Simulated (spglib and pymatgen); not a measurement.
Space group I4cm (No. 108); a = b = 9.0450 Å, c = 9.2180 Å, α = β = γ = 90.00°

```json
[
 {"atom": "V", "site": "4a", "symmetry": "4..", "x": "0.0000", "y": "0.0000", "z": "0.3961"},
 {"atom": "Zn", "site": "8c", "symmetry": "..m", "x": "0.1190", "y": "0.3810", "z": "0.2343"},
 {"atom": "P", "site": "8c", "symmetry": "..m", "x": "0.3071", "y": "0.1929", "z": "0.3800"},
 {"atom": "O", "site": "4a", "symmetry": "4..", "x": "0.0000", "y": "0.0000", "z": "0.0721"},
 {"atom": "O", "site": "8c", "symmetry": "..m", "x": "0.3960", "y": "0.1040", "z": "0.2644"},
 {"atom": "O", "site": "16d", "symmetry": "1", "x": "0.1375", "y": "0.1720", "z": "0.3461"},
 {"atom": "O", "site": "8c", "symmetry": "..m", "x": "0.1501", "y": "0.3499", "z": "0.0315"}
]
```

**Question.** List the strongest reflections for neutron radiation (λ = 1.5401 Å).

**Answer.** Simulated powder pattern, neutron, λ = 1.5401 Å (kinematic, ideal powder, no thermal factors, coherent scattering alone; the 30 strongest lines at most, above 1 %, up to 2θ = 90°):

```
2θ (°)  I/Imax (%)          hkl
------  ----------  -----------
19.24           84        (002)
23.77           33        (112)
24.00          100        (211)
27.60           77        (202)
27.87           25        (220)
31.24           24        (310)
36.95           73        (312)
39.82           86        (400)
41.61           49        (114)
42.30           54        (411)
44.58           59        (402)
50.82           45        (314)
51.46           31        (510)
55.44           27        (512)
55.55           25        (521)
56.99           25        (404)
57.58           51        (440)
58.95           36        (334)
62.44           24        (325)
63.28           37        (611)
66.13           33        (415)
66.44           30        (514)
69.35           46        (316)
70.24           33        (613)
73.51           29        (534)
75.24           39        (604)
77.33           44  (552)+(712)
83.91           24        (723)
84.07           75        (732)
87.03           24  (714)+(554)
```

Structure: Materials Project mp-556898, relaxed with DFT. (spglib and pymatgen; tolerance 0.01 Å.)
